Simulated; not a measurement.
Consider interstitial H in Rb3InS3 (C2/m), charge state +1. Method: PBE, PAW (plane waves to 420 eV).

The input:

Input for a build of the program from before 0.2:
```yaml
crystal:
  lattice:
    - [9.04364037, 0.0, 0.00100657]
    - [0.0, 13.89591344, 0.0]
    - [-3.16075354, 0.0, 15.72145548]
  atoms:
    - { symbol: Rb, position: [0.5110485, 0.2377965, -0.0062523] }
    - { symbol: Rb, position: [0.4982526, 0.2403525, 0.4989731] }
    - { symbol: Rb, position: [0.4991758, 0.7612941, -0.0031833] }
    - { symbol: Rb, position: [0.5010939, 0.7601496, 0.500769] }
    - { symbol: Rb, position: [0.5053431, 0.1709092, 0.2509123] }
    - { symbol: Rb, position: [0.49881, 0.1754827, 0.7465893] }
    - { symbol: Rb, position: [0.5000286, 0.8271798, 0.2512022] }
    - { symbol: Rb, position: [0.5000104, 0.8239795, 0.7488073] }
    - { symbol: Rb, position: [0.1069666, -0.0010979, 0.1718271] }
    - { symbol: Rb, position: [0.1086677, -0.0001712, 0.6722672] }
    - { symbol: Rb, position: [0.8931865, -0.0042131, 0.327651] }
    - { symbol: Rb, position: [0.8894437, -0.0001906, 0.8248191] }
    - { symbol: In, position: [0.6805123, -0.0037898, 0.0713603] }
    - { symbol: In, position: [0.681199, -0.0000437, 0.570367] }
    - { symbol: In, position: [0.3199416, 0.0000485, 0.4276965] }
    - { symbol: In, position: [0.3169784, -0.0000574, 0.9279571] }
    - { symbol: S, position: [0.1984126, 0.146234, 0.3602493] }
    - { symbol: S, position: [0.1980574, 0.1473342, 0.8626187] }
    - { symbol: S, position: [0.7995126, 0.8490458, 0.1376706] }
    - { symbol: S, position: [0.8015891, 0.8531098, 0.6369794] }
    - { symbol: S, position: [0.8000988, 0.1433432, 0.1372117] }
    - { symbol: S, position: [0.8018665, 0.146414, 0.6363542] }
    - { symbol: S, position: [0.2014165, 0.8524997, 0.3619575] }
    - { symbol: S, position: [0.197454, 0.853048, 0.8618851] }
    - { symbol: S, position: [0.5966033, -0.0002649, 0.4095903] }
    - { symbol: S, position: [0.5952603, 0.0004251, 0.910464] }
    - { symbol: S, position: [0.4031235, -0.002663, 0.0889362] }
    - { symbol: S, position: [0.4045121, 0.0004242, 0.5886238] }
    - { symbol: Rb, position: [-0.0014977, 0.7450259, -0.0013313] }
    - { symbol: Rb, position: [0.0014895, 0.7419978, 0.5009412] }
    - { symbol: Rb, position: [-0.0080839, 0.2555024, -0.0036988] }
    - { symbol: Rb, position: [-0.000046, 0.2579108, 0.4996393] }
    - { symbol: Rb, position: [0.0077835, 0.6772812, 0.2526655] }
    - { symbol: Rb, position: [-0.0005896, 0.6764554, 0.7488774] }
    - { symbol: Rb, position: [-0.0188826, 0.3199345, 0.2533121] }
    - { symbol: Rb, position: [-0.0010195, 0.3225177, 0.7475701] }
    - { symbol: Rb, position: [0.633792, 0.5232401, 0.1791612] }
    - { symbol: Rb, position: [0.6060918, 0.5002503, 0.6713218] }
    - { symbol: Rb, position: [0.3914676, 0.501492, 0.3341152] }
    - { symbol: Rb, position: [0.3905928, 0.4998772, 0.8256034] }
    - { symbol: In, position: [0.1744651, 0.5068301, 0.0672993] }
    - { symbol: In, position: [0.1789838, 0.5001262, 0.5705123] }
    - { symbol: In, position: [0.8169805, 0.5005568, 0.4300285] }
    - { symbol: In, position: [0.8162914, 0.4982101, 0.9268106] }
    - { symbol: S, position: [0.7014588, 0.6500922, 0.3645474] }
    - { symbol: S, position: [0.7026429, 0.6471258, 0.8628573] }
    - { symbol: S, position: [0.2879064, 0.3456111, 0.145257] }
    - { symbol: S, position: [0.2990731, 0.3534064, 0.6361669] }
    - { symbol: S, position: [0.3036359, 0.6439793, 0.141399] }
    - { symbol: S, position: [0.3004235, 0.6467415, 0.6365393] }
    - { symbol: S, position: [0.6898243, 0.356638, 0.3606274] }
    - { symbol: S, position: [0.6967567, 0.3527957, 0.8590717] }
    - { symbol: S, position: [0.0919802, 0.4968141, 0.4094081] }
    - { symbol: S, position: [0.0969897, 0.493813, 0.9097419] }
    - { symbol: S, position: [0.905839, 0.4915185, 0.0885144] }
    - { symbol: S, position: [0.9024083, 0.5005683, 0.5901292] }
    - { symbol: H, position: [0.4243976, 0.3626597, 0.1261592] }
  symmetry: { detect: false }
basis:
  ecutwfc: 420
  ecutrho_ratio: 4
  xc_grid: 2
kpoints:
  mp_grid: { grid: [1, 1, 1] }
hamiltonian:
  xc: pbe
  dispersion: none
  pseudopotentials: { kind: paw }
total_charge: 1
scf:
  occupations: { method: fermi_dirac, width: 0.01 }
  n_bands: 251
  lower_state_search: "off"
relax:
  f_tol: 0.025
  max_steps: 70
  adjacent_minimum: "off"
  escape_saddle: false
output:
  forces: true
```

What the program printed (shortened: later set-up and iteration lines, positions, band rows cut):

```
Relaxation: its limit of steps is 70 (relax.max_steps)
WARN dft: RAYON_NUM_THREADS=4 ignored (pool sized by the plan → 4); use --threads N
Pseudopotentials: kind: paw
Pseudopotential: Rb, paw, valence charge 9
Pseudopotential: In, paw, valence charge 13
Pseudopotential: S, paw, valence charge 6
Pseudopotential: H, paw, valence charge 1
Functional definition: PBE
Crystal: 57 atoms, lattice volume = 1975.754 Å³
Basis set: ecut = 420 eV, 38613 PW (Γ), exchange–correlation on 128×192×216 points (8 copies of the dense FFT grid, shifted against one another)
Bands: 251, of which v1, the nominal top of the filled ones, is band 232 counted from 1 (231 counted from 0)
Symmetry: 1 space group operations
k-points: 1
Initial density: superposition of atomic densities (neutral atoms scaled as one to the charged cell's electrons …
Initial wavefunctions: pseudopotential atomic-orbital guess
Eigensolver: davidson (1 slots, one band per worker (no LLC map))
Functional: x = pbe(κ = 0.804, μ = 0.2195149727645171), c = pbe(β = 0.06672455060314922)
SCF iter   1: F=—  HF=-144927.747403 eV  |F-HF|=—  |Δ(HF+E_count)|=         —  Δρ=2.64e-3  dr2=2.83e-1  ethr=1.77e-3  ⟨swp⟩=7.0  Hψ=1165  notcnv=0  defer=8
all-band conjugate gradients solve this SCF's bands
preconditioner: auto → Resta (q_TF=auto, 2.143 Å⁻¹)
SCF iter   2: F=—  HF=-144927.655281 eV  |F-HF|=—  |Δ(HF+E_count)|=   9.21e-2  Δρ=8.53e-4  dr2=3.88e-2  ethr=6.11e-5  ⟨swp⟩=3.0  Hψ=535  notcnv=0  defer=10
SCF iter   3: F=—  HF=-144927.649439 eV  |F-HF|=—  |Δ(HF+E_count)|=   5.84e-3  Δρ=3.54e-4  dr2=7.23e-3  ethr=8.37e-6  ⟨swp⟩=5.0  Hψ=490  notcnv=0  defer=10
SCF iter   4: F=—  HF=-144927.654376 eV  |F-HF|=—  |Δ(HF+E_count)|=   4.94e-3  Δρ=1.22e-4  dr2=6.94e-4  ethr=1.56e-6  ⟨swp⟩=3.0  Hψ=465  notcnv=0  defer=10
SCF iter   5: F=—  HF=-144927.655069 eV  |F-HF|=—  |Δ(HF+E_count)|=   6.94e-4  Δρ=4.85e-5  dr2=8.75e-5  ethr=1.50e-7  ⟨swp⟩=2.0  Hψ=458  notcnv=0  defer=10
SCF iter   6: F=-144927.655147 eV  HF=-144927.655136 eV  |F-HF|=1.09e-5  |Δ(HF+E_count)|=   6.64e-5  Δρ=1.67e-5  dr2=1.16e-5  ethr=3.37e-9  ⟨swp⟩=4.0  Hψ=951  notcnv=0
SCF 1 converged in 6 iterations: F = -144927.655147 eV  dr2 = 1.16e-5
relax step   1: F+E_penalty+E_count = -144927.65514678 eV  Δ(F+E_penalty+E_count) = +0.000e0 eV  max|allowed force component| = 3.326e-1 eV/Å  Δτ_max = 0.0000 Å  (6 SCF iters, dr2 threshold 1.56e-5 eV, accepted)
density extrapolation: transplant  |δρ|_rms = 1.977e-2 e/Å³  SAD shift = 5.205e-2 e/Å³
SCF 2 converged in 6 iterations: F = -144927.819644 eV  dr2 = 5.60e-6
relax step   2: F+E_penalty+E_count = -144927.81964398 eV  Δ(F+E_penalty+E_count) = -1.645e-1 eV  max|allowed force component| = 3.730e-1 eV/Å  Δτ_max = 0.1427 Å  (6 SCF iters, dr2 threshold 6.92e-6 eV, accepted)
density extrapolation: transplant  |δρ|_rms = 1.974e-2 e/Å³  SAD shift = 2.041e-2 e/Å³
SCF 3 converged in 5 iterations: F = -144927.859229 eV  dr2 = 4.05e-6
relax step   3: F+E_penalty+E_count = -144927.85922909 eV  Δ(F+E_penalty+E_count) = -3.959e-2 eV  max|allowed force component| = 2.972e-1 eV/Å  Δτ_max = 0.0551 Å  (5 SCF iters, dr2 threshold 8.69e-6 eV, accepted)
density extrapolation: transplant  |δρ|_rms = 1.975e-2 e/Å³  SAD shift = 2.900e-2 e/Å³
SCF 4 converged in 5 iterations: F = -144927.864438 eV  dr2 = 1.60e-5
relax step   4: F+E_penalty+E_count = -144927.86443818 eV  Δ(F+E_penalty+E_count) = -5.209e-3 eV  max|allowed force component| = 2.622e-1 eV/Å  Δτ_max = 0.1507 Å  (5 SCF iters, dr2 threshold 5.61e-5 eV, accepted)
density extrapolation: transplant  |δρ|_rms = 1.979e-2 e/Å³  SAD shift = 1.224e-2 e/Å³
SCF 5 converged in 4 iterations: F = -144927.877370 eV  dr2 = 2.16e-5
relax step   5: F+E_penalty+E_count = -144927.87736976 eV  Δ(F+E_penalty+E_count) = -1.293e-2 eV  max|allowed force component| = 4.375e-2 eV/Å  Δτ_max = 0.0822 Å  (4 SCF iters, dr2 threshold 4.36e-5 eV, accepted)
density extrapolation: transplant  |δρ|_rms = 1.977e-2 e/Å³  SAD shift = 2.894e-3 e/Å³
SCF 6 converged in 6 iterations: F = -144927.878634 eV  dr2 = 2.96e-8
relax step   6: F+E_penalty+E_count = -144927.87863367 eV  Δ(F+E_penalty+E_count) = -1.264e-3 eV  max|allowed force component| = 1.478e-2 eV/Å  Δτ_max = 0.0135 Å  (6 SCF iters, accepted)
density extrapolation: transplant  |δρ|_rms = 1.976e-2 e/Å³  SAD shift = 6.657e-3 e/Å³
SCF 7 converged in 7 iterations: F = -144927.880158 eV  dr2 = 1.11e-8
relax step   7: F+E_penalty+E_count = -144927.88015793 eV  Δ(F+E_penalty+E_count) = -1.524e-3 eV  max|allowed force component| = 2.371e-2 eV/Å  Δτ_max = 0.0345 Å  (7 SCF iters, accepted)
density extrapolation: transplant  |δρ|_rms = 1.976e-2 e/Å³  SAD shift = 6.183e-3 e/Å³
SCF 8 converged in 7 iterations: F = -144927.881202 eV  dr2 = 1.31e-8
the result that the run told at F = -144927.88015793 eV no longer stands …
relax step   8: F+E_penalty+E_count = -144927.88120162 eV  Δ(F+E_penalty+E_count) = -1.044e-3 eV  max|allowed force component| = 3.707e-2 eV/Å  Δτ_max = 0.0378 Å  (7 SCF iters, accepted)
density extrapolation: transplant  |δρ|_rms = 1.976e-2 e/Å³  SAD shift = 1.033e-2 e/Å³
SCF 9 converged in 6 iterations: F = -144927.882111 eV  dr2 = 4.73e-7
relax step   9: F+E_penalty+E_count = -144927.88211060 eV  Δ(F+E_penalty+E_count) = -9.090e-4 eV  max|allowed force component| = 1.568e-1 eV/Å  Δτ_max = 0.0720 Å  (6 SCF iters, dr2 threshold 1.37e-6 eV, accepted)
density extrapolation: transplant  |δρ|_rms = 1.975e-2 e/Å³  SAD shift = 4.208e-3 e/Å³
SCF 10 converged in 4 iterations: F = -144927.883255 eV  dr2 = 5.17e-6
relax step  10: F+E_penalty+E_count = -144927.88325477 eV  Δ(F+E_penalty+E_count) = -1.144e-3 eV  max|allowed force component| = 1.603e-1 eV/Å  Δτ_max = 0.0393 Å  (4 SCF iters, dr2 threshold 2.46e-5 eV, accepted)
density extrapolation: transplant  |δρ|_rms = 1.975e-2 e/Å³  SAD shift = 6.684e-3 e/Å³
SCF 11 converged in 4 iterations: F = -144927.885404 eV  dr2 = 2.36e-5
relax step  11: F+E_penalty+E_count = -144927.88540384 eV  Δ(F+E_penalty+E_count) = -2.149e-3 eV  max|allowed force component| = 3.580e-2 eV/Å  Δτ_max = 0.1182 Å  (4 SCF iters, dr2 threshold 2.57e-5 eV, accepted)
density extrapolation: transplant  |δρ|_rms = 1.976e-2 e/Å³  SAD shift = 1.097e-2 e/Å³
SCF 12 converged in 8 iterations: F = -144927.888039 eV  dr2 = 1.24e-8
relax step  12: F+E_penalty+E_count = -144927.88803950 eV  Δ(F+E_penalty+E_count) = -2.636e-3 eV  max|allowed force component| = 3.053e-1 eV/Å  Δτ_max = 0.1951 Å  (8 SCF iters, accepted)
density extrapolation: transplant  |δρ|_rms = 1.973e-2 e/Å³  SAD shift = 5.995e-3 e/Å³
SCF 13 converged in 5 iterations: F = -144927.891634 eV  dr2 = 2.82e-6
relax step  13: F+E_penalty+E_count = -144927.89163403 eV  Δ(F+E_penalty+E_count) = -3.595e-3 eV  max|allowed force component| = 3.126e-1 eV/Å  Δτ_max = 0.0826 Å  (5 SCF iters, dr2 threshold 5.82e-6 eV, accepted)
density extrapolation: transplant  |δρ|_rms = 1.973e-2 e/Å³  SAD shift = 8.407e-3 e/Å³
SCF 14 converged in 4 iterations: F = -144927.897220 eV  dr2 = 4.96e-5
relax step  14: F+E_penalty+E_count = -144927.89722037 eV  Δ(F+E_penalty+E_count) = -5.586e-3 eV  max|allowed force component| = 3.950e-1 eV/Å  Δτ_max = 0.1443 Å  (4 SCF iters, dr2 threshold 9.77e-5 eV, accepted)
density extrapolation: transplant  |δρ|_rms = 1.971e-2 e/Å³  SAD shift = 5.939e-3 e/Å³
SCF 15 converged in 4 iterations: F = -144927.904022 eV  dr2 = 4.60e-5
relax step  15: F+E_penalty+E_count = -144927.90402196 eV  Δ(F+E_penalty+E_count) = -6.802e-3 eV  max|allowed force component| = 3.909e-1 eV/Å  Δτ_max = 0.1520 Å  (4 SCF iters, dr2 threshold 1.00e-4 eV, accepted)
density extrapolation: transplant  |δρ|_rms = 1.971e-2 e/Å³  SAD shift = 9.971e-3 e/Å³
SCF 16 converged in 4 iterations: F = -144927.912545 eV  dr2 = 5.56e-5
relax step  16: F+E_penalty+E_count = -144927.91254466 eV  Δ(F+E_penalty+E_count) = -8.523e-3 eV  max|allowed force component| = 3.977e-1 eV/Å  Δτ_max = 0.1408 Å  (4 SCF iters, dr2 threshold 1.00e-4 eV, accepted)
density extrapolation: transplant  |δρ|_rms = 1.970e-2 e/Å³  SAD shift = 1.387e-2 e/Å³
SCF 17 converged in 5 iterations: F = -144927.920836 eV  dr2 = 1.45e-5
relax step  17: F+E_penalty+E_count = -144927.92083650 eV  Δ(F+E_penalty+E_count) = -8.292e-3 eV  max|allowed force component| = 5.123e-1 eV/Å  Δτ_max = 0.1663 Å  (5 SCF iters, dr2 threshold 1.00e-4 eV, accepted)
density extrapolation: transplant  |δρ|_rms = 1.968e-2 e/Å³  SAD shift = 3.183e-2 e/Å³
SCF 18 converged in 5 iterations: F = -144927.960721 eV  dr2 = 3.83e-5
relax step  18: F+E_penalty+E_count = -144927.96072064 eV  Δ(F+E_penalty+E_count) = -3.988e-2 eV  max|allowed force component| = 1.698e-1 eV/Å  Δτ_max = 0.2000 Å  (5 SCF iters, dr2 threshold 1.00e-4 eV, accepted)
density extrapolation: transplant  |δρ|_rms = 1.974e-2 e/Å³  SAD shift = 6.963e-3 e/Å³
SCF 19 converged in 5 iterations: F = -144927.966511 eV  dr2 = 2.62e-6
relax step  19: F+E_penalty+E_count = -144927.96651120 eV  Δ(F+E_penalty+E_count) = -5.791e-3 eV  max|allowed force component| = 1.630e-1 eV/Å  Δτ_max = 0.0488 Å  (5 SCF iters, dr2 threshold 3.17e-6 eV, accepted)
density extrapolation: transplant  |δρ|_rms = 1.974e-2 e/Å³  SAD shift = 2.070e-2 e/Å³
SCF 20 converged in 6 iterations: F = -144927.968508 eV  dr2 = 1.89e-6
relax step  20: F+E_penalty+E_count = -144927.96850841 eV  Δ(F+E_penalty+E_count) = -1.997e-3 eV  max|allowed force component| = 6.165e-1 eV/Å  Δτ_max = 0.1908 Å  (6 SCF iters, dr2 threshold 2.92e-6 eV, accepted)
density extrapolation: transplant  |δρ|_rms = 1.971e-2 e/Å³  SAD shift = 8.335e-3 e/Å³
SCF 21 converged in 4 iterations: F = -144927.978553 eV  dr2 = 2.31e-5
relax step  21: F+E_penalty+E_count = -144927.97855314 eV  Δ(F+E_penalty+E_count) = -1.004e-2 eV  max|allowed force component| = 1.041e-1 eV/Å  Δτ_max = 0.0575 Å  (4 SCF iters, dr2 threshold 1.00e-4 eV, accepted)
density extrapolation: transplant  |δρ|_rms = 1.974e-2 e/Å³  SAD shift = 1.897e-2 e/Å³
SCF 22 converged in 7 iterations: F = -144927.980689 eV  dr2 = 1.42e-7
relax step  22: F+E_penalty+E_count = -144927.98068927 eV  Δ(F+E_penalty+E_count) = -2.136e-3 eV  max|allowed force component| = 8.811e-2 eV/Å  Δτ_max = 0.2000 Å  (7 SCF iters, dr2 threshold 6.77e-7 eV, accepted)
density extrapolation: transplant  |δρ|_rms = 1.975e-2 e/Å³  SAD shift = 6.807e-3 e/Å³
SCF 23 converged in 7 iterations: F = -144927.984544 eV  dr2 = 1.17e-8
relax step  23: F+E_penalty+E_count = -144927.98454401 eV  Δ(F+E_penalty+E_count) = -3.855e-3 eV  max|allowed force component| = 6.169e-2 eV/Å  Δτ_max = 0.0332 Å  (7 SCF iters, accepted)
density extrapolation: transplant  |δρ|_rms = 1.975e-2 e/Å³  SAD shift = 5.382e-3 e/Å³
SCF 24 converged in 5 iterations: F = -144927.984994 eV  dr2 = 7.51e-7
relax step  24: F+E_penalty+E_count = -144927.98499422 eV  Δ(F+E_penalty+E_count) = -4.502e-4 eV  max|allowed force component| = 5.744e-2 eV/Å  Δτ_max = 0.0375 Å  (5 SCF iters, dr2 threshold 1.87e-6 eV, accepted)
density extrapolation: transplant  |δρ|_rms = 1.975e-2 e/Å³  SAD shift = 3.725e-3 e/Å³
SCF 25 converged in 5 iterations: F = -144927.985751 eV  dr2 = 3.89e-7
relax step  25: F+E_penalty+E_count = -144927.98575148 eV  Δ(F+E_penalty+E_count) = -7.573e-4 eV  max|allowed force component| = 2.493e-2 eV/Å  Δτ_max = 0.0351 Å  (5 SCF iters, dr2 threshold 1.62e-6 eV, accepted)
SCF 26 converged in 3 iterations: F = -144927.985752 eV  dr2 = 3.78e-8
relax step  26: F+E_penalty+E_count = -144927.98575160 eV  Δ(F+E_penalty+E_count) = -1.154e-7 eV  max|allowed force component| = 2.489e-2 eV/Å  Δτ_max = 0.0000 Å  (3 SCF iters, accepted)
SCF converged after 3 iterations
Stability not checked (too_few_readings)
Free energy (F): -144927.985752 eV
Harris-Foulkes:  -144927.985752 eV  (|F-HF|=1.80e-8)
Internal energy: -144927.985752 eV  (E = F + TS)
E sigma→0 (E₀):  -144927.985752 eV
Fermi energy:    4.358855 eV
--- Per-component energies (eV) ---
  E_band       = -2922.926706
  E_kinetic    = 9142.324793
  E_local      = -31877.826344  (includes V_loc(G=0)·N_el)
  E_nonlocal   = 7781.392142
  E_hartree    = 10841.307196
  E_xc         = -7199.194368
  E_vxc        = -6194.313912  (∫ρ·V_xc dr)
  E_paw        = -110494.437058  (= ΣΔE_a)
  E_vpaw       = -3457.116827  (= ΣTr[D̂ρ^β])
  E_aug_tail   = -0.000964  (compensation charges beyond the density's cutoff)
  E_ewald      = -23121.551149
  E_smearing   = -0.000000  (= −TS)
  E_closure    = -0.000000  (closes the sum)
  E_deformation_potential = 10.352647  (in the stress; not in F)
  Σ components = -144927.985752   (vs F -144927.985752, Δ=0.00e0)
  [band-id]    e_kinetic+e_local+e_nonlocal+2·e_hartree+e_vxc+e_vpaw+e_augmentation_tail = -2922.926719   (vs E_band -2922.926706, Δ=-1.33e-5)
--- Forces (eV/Å), atoms counted from 1 ---
  atom   1  Rb     0.00012865     0.00147526    -0.00100684
  atom   2  Rb    -0.00005924     0.00026890     0.00045723
  atom   3  Rb     0.00122911    -0.00104726    -0.00060193
  atom   4  Rb    -0.00018761     0.00013054    -0.00065075
  atom   5  Rb     0.00275918    -0.00186386     0.00112946
  atom   6  Rb     0.00076092    -0.00043987     0.00026917
  atom   7  Rb    -0.00109489     0.00071516    -0.00074047
  atom   8  Rb    -0.00063416     0.00016398    -0.00061236
  atom   9  Rb    -0.00113628     0.00054705     0.00017340
  atom  10  Rb     0.00057610     0.00078951    -0.00000289
  atom  11  Rb    -0.00100543     0.00013106     0.00073925
  atom  12  Rb     0.00008056    -0.00109360    -0.00045832
  atom  13  In    -0.00143379    -0.00150386    -0.00067557
  atom  14  In     0.00011168     0.00187659    -0.00047215
  atom  15  In     0.00114822     0.00112860    -0.00076691
  atom  16  In    -0.00042892     0.00011841     0.00027366
  atom  17  S     -0.00011810     0.00101388    -0.00088388
  atom  18  S     -0.00099314     0.00035456     0.00030328
  atom  19  S      0.00108435    -0.00083797    -0.00076994
  atom  20  S      0.00037004    -0.00089447     0.00113410
  atom  21  S     -0.00071349     0.00254303     0.00036372
  atom  22  S      0.00014692     0.00053234    -0.00042087
  atom  23  S      0.00028050    -0.00062793     0.00012070
  atom  24  S      0.00139229    -0.00060583    -0.00056483
  atom  25  S     -0.00152239    -0.00098071     0.00091991
  atom  26  S      0.00235390     0.00351938     0.00110937
  atom  27  S     -0.00121537    -0.00230576    -0.00017965
  atom  28  S      0.00050113    -0.00029021     0.00004401
  atom  29  Rb     0.00054570    -0.00048910    -0.00016185
  atom  30  Rb     0.00098381    -0.00029370     0.00111226
  atom  31  Rb    -0.00062698    -0.00370583    -0.00128107
  atom  32  Rb    -0.00080542     0.00051915    -0.00016246
  atom  33  Rb     0.00067141    -0.00024862    -0.00104084
  atom  34  Rb    -0.00141643     0.00006572     0.00112173
  atom  35  Rb    -0.00268571    -0.00101756     0.00119171
  atom  36  Rb     0.00046703     0.00039697     0.00085444
  atom  37  Rb    -0.00096161     0.00293699     0.00207811
  atom  38  Rb     0.00003270    -0.00072380     0.00027342
  atom  39  Rb     0.00065104    -0.00084235    -0.00099091
  atom  40  Rb     0.00060092     0.00161450     0.00000492
  atom  41  In     0.00050662    -0.00326602    -0.00158139
  atom  42  In     0.00300734     0.00064864     0.00404873
  atom  43  In     0.00028767    -0.00367944     0.00006750
  atom  44  In     0.00530094     0.00225714     0.00479700
  atom  45  S     -0.00114956     0.00130305    -0.00117803
  atom  46  S      0.00008845     0.00143961    -0.00145242
  atom  47  S     -0.00177858     0.00592459     0.02406024
  atom  48  S     -0.00107276    -0.00052043    -0.00033778
  atom  49  S      0.00045855    -0.00208472     0.00249433
  atom  50  S     -0.00012162    -0.00130558    -0.00186827
  atom  51  S      0.00155950     0.00075802    -0.00075530
  atom  52  S     -0.00410310    -0.00059721    -0.00082030
  atom  53  S     -0.00260577    -0.00048164     0.00022971
  atom  54  S      0.00015747     0.00018433    -0.00156783
  atom  55  S     -0.00138135     0.00203191     0.00031504
  atom  56  S      0.00251556     0.00137569    -0.00280856
  atom  57  H     -0.00152350    -0.00503325    -0.02488912
  max |Σ_I F_I| component: 1.71e-5 eV/Å
--- Band table ---
  band table: none
--- Relaxed structure (26 steps of the walk, 26 accepted, 0 SCFs on fresh bases) ---
  F+E_penalty+E_count = -144927.98575160 eV   max|allowed force component| = 2.489e-2 eV/Å
```
